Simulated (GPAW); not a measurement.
A relaxation of cell and atoms of Al (Fm-3m, 1 atom in the cell) with GPAW.

Method of the run: PBEsol, GPAW PAW datasets PBEsol (made by gpaw-setup) (plane waves; GPAW).

The change in words: atoms on their sites; ecut: 550 eV → 330 eV; convergence.density: default → 1e-05 e/electron; optimizer: default → BFGS; fmax: default → 0.03 eV/Å. Reference geometry:
```
CELL_PARAMETERS angstrom
      0.00000     2.03107     2.03107
      2.03107     0.00000     2.03107
      2.03107     2.03107     0.00000
ATOMIC_POSITIONS crystal
  Al 0.00000 0.00000 0.00000
```

Reference input (self-consistent single point, DFT PBEsol, plane waves, GPAW PAW datasets PBEsol (made by gpaw-setup)): mode = pw; ecut = 550 eV; xc = PBEsol; kpts = 7 7 7; mesh shift (steps) = 0 0 0; occupations.name = methfessel-paxton; occupations.width = 0.1 eV; occupations.order = 0; nbands = -7; symmetry.symmorphic = false; symmetry.tolerance = 0.0005; maxiter = 150. This run's input differs from it in these lines:

```diff
@@ -1,2 +1,4 @@
 from ase import Atoms
+from ase.filters import FrechetCellFilter
+from ase.optimize import BFGS
 from ase.units import GPa
@@ -11,3 +13,3 @@
 
-calc = GPAW(mode=PW(550),
+calc = GPAW(mode=PW(330),
             xc='PBEsol',
@@ -16,2 +18,3 @@
             nbands=-7,
+            convergence={'density': 1e-05},
             symmetry={'symmorphic': False, 'tolerance': 0.0005},
@@ -21,2 +24,10 @@
 atoms.calc = calc
+
+target = FrechetCellFilter(atoms)
+
+opt = BFGS(target, logfile='-')
+converged = opt.run(fmax=0.03, steps=40)
+print('Relaxation converged:', converged)
+print('Cell:', atoms.cell.cellpar().round(4))
+print(atoms.get_scaled_positions().round(5))
```

Output (repeated stretches shortened):

```
     iter     time        total  log10-change:
                         energy   eigst   dens
iter:   1 --:--:--    -4.129454
iter:   2 --:--:--    -4.129288   -3.01  -0.93
iter:   3 --:--:--    -4.124977   -2.91  -0.95
iter:   4 --:--:--    -4.124738   -5.02  -2.02
iter:   5 --:--:--    -4.124801c  -5.27  -2.42
iter:   6 --:--:--    -4.124815c  -6.27  -2.78
iter:   7 --:--:--    -4.124818c  -6.52  -3.28
iter:   8 --:--:--    -4.124817c  -7.67c -3.12
iter:   9 --:--:--    -4.124817c -10.02c -5.01c
Converged after 9 iterations.

Dipole moment: (-0.000000, -0.000000, -0.000000) |e|*Ang

Energy contributions relative to reference atoms: (reference = -6590.127727)

Kinetic:         +3.401205
Potential:       -1.640490
External:        +0.000000
XC:              -5.876988
Entropy (-ST):   -0.004003
Local:           -0.006543
SIC:             +0.000000
--------------------------
Free energy:     -4.126819
Extrapolated:    -4.124817

Showing only first 2 kpts
 Kpt  Band  Eigenvalues  Occupancy
  0     0     -4.06949    2.00000
  0     1     19.49264    0.00000
  0     2     19.49264    0.00000

  1     0     -3.33896    2.00000
  1     1     16.36464    0.00000
  1     2     16.36464    0.00000

Fermi level: 7.07504

No gap
No difference between direct/indirect transitions
Stress tensor:
     0.018364    -0.000000    -0.000000
   [... lines left out ...]
Atomic positions and initial magnetic moments
Free energy:     -4.130208
Fermi level: 7.20501
No gap
Atomic positions and initial magnetic moments
Free energy:     -4.132936
Fermi level: 7.48028
No gap
   [... lines left out ...]
Stress tensor:
    -0.001083     0.000000     0.000000
     0.000000    -0.001083    -0.000000
     0.000000    -0.000000    -0.001083

Forces in eV/Ang:
  0 Al    0.00000    0.00000    0.00000

BFGS:    2 --:--:--       -4.132936        0.017413
Relaxation converged: True
Cell: [ 2.833  2.833  2.833 60.    60.    60.   ]
[[0. 0. 0.]]
Energy (eV): -4.131541
Stress (GPa, Voigt): [-0.1735 -0.1735 -0.1735 -0.      0.      0.    ]
```

The run converged. GPAW prints stress with tension positive. 

Summary of the result:
- Free energy E − TS (from the program's reference atoms) = -4.1329 eV
- Fermi level (on the code's own zero) = 7.48 eV
- Final cell = a = b = c = 2.8330 Å, α = β = γ = 60.00°
- Final volume per atom = 16.08 Å³
- Relaxation steps = 2

At such cutoffs GPAW's stress carries a finite-basis (Pulay) error, which enters relaxed cells too; its log prints stress with tension positive.

The starting cell has typed, rounded lattice constants, without a prior relaxation at this level. Its lattice was rescaled by up to half a per cent. The relaxation keeps the symmetry of its start, so its end need not be a minimum.
